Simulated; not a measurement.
Input (B3LYP-D3(BJ)/def2-TZVP):

Input for the program:
```yaml
crystal:
  periodic: [false, false, false]
  atoms:
    - {symbol: B, position_ang: [0.61333131, -0.03459657, 0.02450605]}
    - {symbol: C, position_ang: [-0.86133838, 0.08539222, -0.03882502]}
    - {symbol: Br, position_ang: [1.73300754, 1.51123983, -0.02646187]}
    - {symbol: Br, position_ang: [1.46006193, -1.74051693, 0.16116208]}
    - {symbol: H, position_ang: [-1.37521838, 1.03092685, -0.11566412]}
    - {symbol: H, position_ang: [-1.52576422, -0.76413634, -0.01222138]}
basis:
  gaussian:
    orbitals: def2-TZVP
hamiltonian:
  xc: b3lyp
  dispersion: d3bj
magnetization: {spin_polarized: true, initial_magnetization: 1}
relax: {f_tol: 0.002, max_steps: 150}
```

End of the output:

```
integrals: 0.10 GiB planned
1263 factors; their error is unknown
mean field: 1.39 GiB planned
mean field -141841.48806980 eV, -5212.5785429515 hartree, gradient 7.0e-6 eV, S^2 0.753277; 0 other end points of the search recorded, 0 dependent functions left out
the calculation of the forces begins
reference -141841.48830809 eV, -5212.5785517085 hartree; 42, 41 occupied and 128, 129 virtual orbitals, 1263 factors
relax step   5: F+E_penalty+E_count = -141841.78903200 eV  Δ(F+E_penalty+E_count) = -1.013e-4 eV  max|allowed force component| = 9.511e-3 eV/Å  Δτ_max = 0.0018 Å  (36 SCF iters, accepted)
these checks for a lower state are left out or cut short: starts, cluster_reference, orbital_swaps, neighbouring_geometries, increment
integrals: 0.10 GiB planned
1263 factors; their error is unknown
mean field: 1.39 GiB planned
mean field -141841.48802635 eV, -5212.5785413548 hartree, gradient 7.0e-6 eV, S^2 0.753278; 0 other end points of the search recorded, 0 dependent functions left out
the calculation of the forces begins
reference -141841.48826465 eV, -5212.5785501119 hartree; 42, 41 occupied and 128, 129 virtual orbitals, 1263 factors
relax step   6: F+E_penalty+E_count = -141841.78905414 eV  Δ(F+E_penalty+E_count) = -2.214e-5 eV  max|allowed force component| = 2.260e-4 eV/Å  Δτ_max = 0.0015 Å  (37 SCF iters, accepted)
integrals: 0.10 GiB planned
1263 factors; their error is unknown
mean field: 1.39 GiB planned
mean field evaluation 64: about -141840.5477 eV, gradient 6.8e0 eV
mean field -141841.48802635 eV, -5212.5785413548 hartree, gradient 7.0e-6 eV, S^2 0.753278; 1 other end points of the search recorded, 0 dependent functions left out
the calculation of the forces begins
reference -141841.48826465 eV, -5212.5785501119 hartree; 42, 41 occupied and 128, 129 virtual orbitals, 1263 factors
Total energy: -141841.78929244 eV, -5212.5896126791 hartree
Atom 0 at     0.625651    -0.035620     0.025415 Å, force    -0.000197     0.000009    -0.000226 eV/Å
Atom 1 at    -0.874904     0.086544    -0.039266 Å, force     0.000148    -0.000008     0.000156 eV/Å
Atom 2 at     1.733745     1.538069    -0.028183 Å, force    -0.000154    -0.000131     0.000063 eV/Å
Atom 3 at     1.456445    -1.767161     0.162477 Å, force    -0.000133     0.000156     0.000045 eV/Å
Atom 4 at    -1.371817     1.046346    -0.116642 Å, force     0.000164     0.000036    -0.000023 eV/Å
Atom 5 at    -1.525040    -0.779869    -0.011305 Å, force     0.000171    -0.000061    -0.000015 eV/Å
Dipole moment:    -0.365352     0.029744    -0.015736 e Å
```

It need not be the lowest isomer of its formula.
